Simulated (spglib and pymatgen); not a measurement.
```cif
data_Ca2Cd2F16Na2Y2
_chemical_formula_sum 'Na2 Ca2 Y2 Cd2 F16'
_space_group_name_H-M_alt 'I-4m2'
_space_group_IT_number 119
_space_group_name_Hall 'I -4 -2'
_cell_length_a 5.50549
_cell_length_b 5.50549
_cell_length_c 10.93350
_cell_angle_alpha 90.000
_cell_angle_beta 90.000
_cell_angle_gamma 90.000
loop_
_atom_site_label
_atom_site_type_symbol
_atom_site_symmetry_multiplicity
_atom_site_Wyckoff_symbol
_atom_site_fract_x
_atom_site_fract_y
_atom_site_fract_z
_atom_site_occupancy
Na1 Na 2 a 0.00000 0.00000 0.00000 1
Ca1 Ca 2 c 0.00000 0.50000 0.25000 1
Y1 Y 2 b 0.00000 0.00000 0.50000 1
Cd1 Cd 2 d 0.50000 0.00000 0.25000 1
F1 F 16 j 0.26016 0.26018 0.12434 1
```

**Question.** Which lines does a powder of this crystal give with Cu Kα radiation (λ = 1.54184 Å)?

**Answer.** Simulated powder pattern, Cu Kα, λ = 1.54184 Å (kinematic, ideal powder, no thermal factors, no anomalous dispersion; the 30 strongest lines at most, above 1 %, up to 2θ = 90°):

```json
[
 {"2θ (°)": "16.21", "d (Å)": "5.467", "I/Imax (%)": "2.2", "hkl": "(002)"},
 {"2θ (°)": "18.04", "d (Å)": "4.917", "I/Imax (%)": "41", "hkl": "(101)"},
 {"2θ (°)": "22.84", "d (Å)": "3.893", "I/Imax (%)": "2.1", "hkl": "(110)"},
 {"2θ (°)": "28.14", "d (Å)": "3.171", "I/Imax (%)": "100", "hkl": "(112)"},
 {"2θ (°)": "29.39", "d (Å)": "3.039", "I/Imax (%)": "10", "hkl": "(103)"},
 {"2θ (°)": "32.53", "d (Å)": "2.753", "I/Imax (%)": "5.8", "hkl": "(200)"},
 {"2θ (°)": "32.76", "d (Å)": "2.733", "I/Imax (%)": "2.8", "hkl": "(004)"},
 {"2θ (°)": "37.44", "d (Å)": "2.402", "I/Imax (%)": "11", "hkl": "(211)"},
 {"2θ (°)": "44.40", "d (Å)": "2.040", "I/Imax (%)": "8.2", "hkl": "(213)"},
 {"2θ (°)": "44.59", "d (Å)": "2.032", "I/Imax (%)": "3.4", "hkl": "(105)"},
 {"2θ (°)": "46.66", "d (Å)": "1.946", "I/Imax (%)": "28", "hkl": "(220)"},
 {"2θ (°)": "46.84", "d (Å)": "1.940", "I/Imax (%)": "56", "hkl": "(204)"},
 {"2θ (°)": "50.42", "d (Å)": "1.810", "I/Imax (%)": "2.0", "hkl": "(301)"},
 {"2θ (°)": "55.38", "d (Å)": "1.659", "I/Imax (%)": "28", "hkl": "(312)"},
 {"2θ (°)": "55.69", "d (Å)": "1.650", "I/Imax (%)": "14", "hkl": "(116)"},
 {"2θ (°)": "56.11", "d (Å)": "1.639", "I/Imax (%)": "2.4", "hkl": "(303)"},
 {"2θ (°)": "56.27", "d (Å)": "1.635", "I/Imax (%)": "4.0", "hkl": "(215)"},
 {"2θ (°)": "58.18", "d (Å)": "1.586", "I/Imax (%)": "3.0", "hkl": "(224)"},
 {"2θ (°)": "61.30", "d (Å)": "1.512", "I/Imax (%)": "3.7", "hkl": "(321)"},
 {"2θ (°)": "66.38", "d (Å)": "1.408", "I/Imax (%)": "1.8", "hkl": "(323)"},
 {"2θ (°)": "68.13", "d (Å)": "1.376", "I/Imax (%)": "7.7", "hkl": "(400)"},
 {"2θ (°)": "68.68", "d (Å)": "1.367", "I/Imax (%)": "3.8", "hkl": "(008)"},
 {"2θ (°)": "71.13", "d (Å)": "1.325", "I/Imax (%)": "2.0", "hkl": "(411)"},
 {"2θ (°)": "71.54", "d (Å)": "1.319", "I/Imax (%)": "1.7", "hkl": "(217)"},
 {"2θ (°)": "75.26", "d (Å)": "1.263", "I/Imax (%)": "5.4", "hkl": "(332)"},
 {"2θ (°)": "75.53", "d (Å)": "1.259", "I/Imax (%)": "11", "hkl": "(316)"},
 {"2θ (°)": "77.54", "d (Å)": "1.231", "I/Imax (%)": "1.6", "hkl": "(420)"},
 {"2θ (°)": "86.76", "d (Å)": "1.122", "I/Imax (%)": "15", "hkl": "(424)"},
 {"2θ (°)": "87.14", "d (Å)": "1.119", "I/Imax (%)": "7.5", "hkl": "(228)"},
 {"2θ (°)": "89.45", "d (Å)": "1.096", "I/Imax (%)": "1.7", "hkl": "(431)+(501)"}
]
```

The structure is the DFT-relaxed one (GGA, GGA+U or r2SCAN) of Materials Project entry mp-1221079. Worked out with spglib and pymatgen to 0.01 Å.
